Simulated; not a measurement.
H3GeN, SMILES `[NH2][GeH]` (lower singlet) (charge 0, multiplicity 1). This singlet lies 1.86 eV below the relaxed triplet at the level frozen-core CCSD(T)/cc-pVTZ // PBE0-D3(BJ)/def2-TZVP.

Cartesian coordinates (Å):
```xyz
5

N     -0.6032    -0.0351     0.0048
Ge     1.0029    -0.8626     0.1833
H     -1.4725    -0.5341     0.1053
H     -0.7410     0.9416    -0.1991
H      1.8138     0.4903    -0.0944
```
Charge 0, spin multiplicity 1.

Problem. Give the natural occupations of the active orbitals, the CASSCF energy and the corrected energy for the program with frozen-core fic-MRCISD+Q@CASSCF(12e,11o)/cc-pVTZ // PBE0-D3(BJ)/def2-TZVP.

Solution. 
The natural occupations is 2.00, 1.98, 1.98, 1.98, 1.97, 1.97, 0.03, 0.03, 0.02, 0.02, 0.02 and the CASSCF energy is -2131.7483 Ha. The corrected energy is -2132.0436 Ha and the weight of the reference is 0.923.
